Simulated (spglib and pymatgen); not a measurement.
SrMo2(AsO6)2: one structure

Space group P2₁/c (No. 14); a = 6.6822 Å, b = 7.0344 Å, c = 10.6826 Å, α = γ = 90.00°, β = 91.42°

```tsv
atom	site	symmetry	x	y	z
Sr	2d	-1	0.5000	0.0000	0.5000
Mo	4e	1	0.7515	0.0476	0.1641
As	4e	1	0.2576	0.9584	0.1552
O	4e	1	0.2769	0.8143	0.0270
O	4e	1	0.4523	0.1202	0.1604
O	4e	1	0.0399	0.0909	0.1400
O	4e	1	0.7426	0.3532	0.1996
O	4e	1	0.2855	0.3236	0.4034
O	4e	1	0.2433	0.4934	0.1770
```

Q: List the strongest reflections for neutron radiation (λ = 1.5401 Å).

A: Simulated powder pattern, neutron, λ = 1.5401 Å (kinematic, ideal powder, no thermal factors, coherent scattering alone; the 30 strongest lines at most, above 1 %, up to 2θ = 90°):

```tsv
2θ (°)	I/Imax (%)	hkl
15.06	100	(011)
18.29	30	(110)
25.29	41	(020)
26.66	91	(200)+(021)
28.06	73	(013)
33.46	32	(122)
35.94	55	(014)
37.90	51	(-2 2 1)
38.15	38	(-1 1 4)+(-1 2 3)
38.21	45	(221)
40.58	35	(-2 2 2)
41.16	37	(222)
41.71	38	(131)
42.04	29	(032)
42.54	30	(310)
43.20	38	(-3 1 1)
44.40	31	(-1 2 4)+(132)
51.27	51	(006)
54.92	87	(400)
56.97	30	(330)
58.01	44	(026)
60.08	35	(-1 4 3)
60.40	38	(143)
70.08	29	(-3 4 2)
73.07	59	(-3 4 3)
73.40	28	(-2 5 1)+(502)
75.97	42	(137)
80.05	30	(-3 2 7)
83.95	31	(531)
85.14	37	(426)
```

The structure is the DFT-relaxed one (GGA, GGA+U or r2SCAN) of Materials Project entry mp-541910. (spglib and pymatgen; tolerance 0.01 Å.)
